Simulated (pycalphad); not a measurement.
# Phase fractions of Ti-3.08Fe (at.%)

Source of the numbers: pycalphad with the COST 507 light-alloy database (1999); pressure 1 atm. The database dates from 1999; later assessments differ in places, in temperatures and in the compounds included. Phase fractions are per mole of atoms. Kinetics are ignored, which matters at the lower temperatures.

```json
[
 {"T (K)": "1900", "liquid": "1.000", "bcc": "-", "hcp": "-", "FETI": "-"},
 {"T (K)": "1800", "liquid": "0.075", "bcc": "0.925", "hcp": "-", "FETI": "-"},
 {"T (K)": "1100", "liquid": "-", "bcc": "…", "hcp": "-", "FETI": "-"},
 {"T (K)": "1000", "liquid": "-", "bcc": "…", "hcp": "…", "FETI": "-"},
 {"T (K)": "900", "liquid": "-", "bcc": "0.295", "hcp": "0.705", "FETI": "-"},
 {"T (K)": "800", "liquid": "-", "bcc": "-", "hcp": "0.939", "FETI": "0.061"},
 {"T (K)": "700", "liquid": "-", "bcc": "-", "hcp": "0.939", "FETI": "0.061"},
 {"T (K)": "600", "liquid": "-", "bcc": "-", "hcp": "0.938", "FETI": "0.062"},
 {"T (K)": "500", "liquid": "-", "bcc": "-", "hcp": "0.938", "FETI": "0.062"}
]
```

Problem. Complete the blanks.

Solution. 
- 1100, bcc: 1.000
- 1000, bcc: 0.491
- 1000, hcp: 0.509

Database names, with the compositions (at.%) that they take in these runs: FETI: Ti 50 Fe 50.
